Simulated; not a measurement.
# MgB2 in I4/mmm

Space group I4/mmm (No. 139); a = b = 2.671 Å, c = 8.361 Å, α = β = γ = 90.00°

```json
[
 {"atom": "Mg", "site": "2a", "symmetry": "4/mmm", "x": "0.0000", "y": "0.0000", "z": "0.0000"},
 {"atom": "B", "site": "4e", "symmetry": "4mm", "x": "0.0000", "y": "0.0000", "z": "0.2847"}
]
```

### Question
Generate every atomic position in the conventional cell.

### Answer
6 atoms, in fractional coordinates:

```json
[
 {"atom": "Mg", "x": "0.0000", "y": "0.0000", "z": "0.0000"},
 {"atom": "Mg", "x": "0.5000", "y": "0.5000", "z": "0.5000"},
 {"atom": "B", "x": "0.0000", "y": "0.0000", "z": "0.2847"},
 {"atom": "B", "x": "0.0000", "y": "0.0000", "z": "0.7153"},
 {"atom": "B", "x": "0.5000", "y": "0.5000", "z": "0.2153"},
 {"atom": "B", "x": "0.5000", "y": "0.5000", "z": "0.7847"}
]
```

The structure was relaxed: r2SCAN, not spin-polarised, no dispersion term. These elements were put into this structure type; it need not be a real phase. Worked out with spglib and pymatgen to 0.01 Å.
